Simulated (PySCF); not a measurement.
The group X on HS-X is varied. Gas-phase values, no solvent. One relaxed conformer stands for each flexible species; it need not be the lowest. Strings in code marks are SMILES.

These are PySCF with B3LYP-D3(BJ)/def2-TZVP values and carry that method's errors. B3LYP has the VWN-RPA correlation part, as in Gaussian. Delta-SCF ions had no search for a lower state. Excitations are Tamm–Dancoff values on a coarser integration grid. The basis has no diffuse functions, so Rydberg states are missing or too high.

```json
[
 {"species": "X = methyl (`CS`)", "T1 excitation (TDA) (eV)": "4.90", "S1 excitation (TDA) (eV)": "5.39", "vertical ionisation energy (Delta-SCF) (eV)": "9.39", "LUMO (eV)": "–", "S1 oscillator strength": "0.000"},
 {"species": "X = tert-butyl (`CC(C)(C)S` (C–C–S–H torsion 180°))", "T1 excitation (TDA) (eV)": "4.82", "S1 excitation (TDA) (eV)": "5.31", "vertical ionisation energy (Delta-SCF) (eV)": "8.95", "LUMO (eV)": "–", "S1 oscillator strength": "0.002"},
 {"species": "X = amino (`NS`)", "T1 excitation (TDA) (eV)": "4.52", "S1 excitation (TDA) (eV)": "5.19", "vertical ionisation energy (Delta-SCF) (eV)": "9.73", "LUMO (eV)": "-0.25", "S1 oscillator strength": "0.001"},
 {"species": "X = dimethylamino", "T1 excitation (TDA) (eV)": "4.72", "S1 excitation (TDA) (eV)": "5.42", "vertical ionisation energy (Delta-SCF) (eV)": "8.98", "LUMO (eV)": "–", "S1 oscillator strength": "0.002"},
 {"species": "X = formyl (`O=CS` (O–C–S–H torsion 180°))", "T1 excitation (TDA) (eV)": "4.10", "S1 excitation (TDA) (eV)": "4.66", "vertical ionisation energy (Delta-SCF) (eV)": "10.46", "LUMO (eV)": "-1.32", "S1 oscillator strength": "0.000"},
 {"species": "X = carboxy (`OC(=O)S` (S–C–O–H torsion 180°, O–C–S–H torsion 0°))", "T1 excitation (TDA) (eV)": "5.48", "S1 excitation (TDA) (eV)": "6.06", "vertical ionisation energy (Delta-SCF) (eV)": "10.58", "LUMO (eV)": "-0.35", "S1 oscillator strength": "0.001"},
 {"species": "X = mercapto (`SS` (H–S–S–H torsion 90°))", "T1 excitation (TDA) (eV)": "3.96", "S1 excitation (TDA) (eV)": "4.73", "vertical ionisation energy (Delta-SCF) (eV)": "9.92", "LUMO (eV)": "-1.31", "S1 oscillator strength": "0.002"},
 {"species": "X = ethynyl (`C#CS`)", "T1 excitation (TDA) (eV)": "4.41", "S1 excitation (TDA) (eV)": "4.79", "vertical ionisation energy (Delta-SCF) (eV)": "9.29", "LUMO (eV)": "-0.57", "S1 oscillator strength": "0.000"},
 {"species": "X = boryl (`BS`)", "T1 excitation (TDA) (eV)": "4.64", "S1 excitation (TDA) (eV)": "6.15", "vertical ionisation energy (Delta-SCF) (eV)": "10.98", "LUMO (eV)": "-1.51", "S1 oscillator strength": "0.000"},
 {"species": "X = methylsulfonyl (`CS(=O)(S)=O` (O–S–S–H torsion 30°))", "T1 excitation (TDA) (eV)": "4.37", "S1 excitation (TDA) (eV)": "5.01", "vertical ionisation energy (Delta-SCF) (eV)": "10.47", "LUMO (eV)": "-1.61", "S1 oscillator strength": "0.001"},
 {"species": "X = methylsulfinyl (`C[S@](=O)S` (O–S–S–H torsion 85°))", "T1 excitation (TDA) (eV)": "3.54", "S1 excitation (TDA) (eV)": "4.44", "vertical ionisation energy (Delta-SCF) (eV)": "9.38", "LUMO (eV)": "-1.60", "S1 oscillator strength": "0.026"},
 {"species": "X = trifluorosilyl (`F[Si](F)(F)S`)", "T1 excitation (TDA) (eV)": "5.84", "S1 excitation (TDA) (eV)": "6.40", "vertical ionisation energy (Delta-SCF) (eV)": "11.10", "LUMO (eV)": "-0.45", "S1 oscillator strength": "0.001"}
]
```
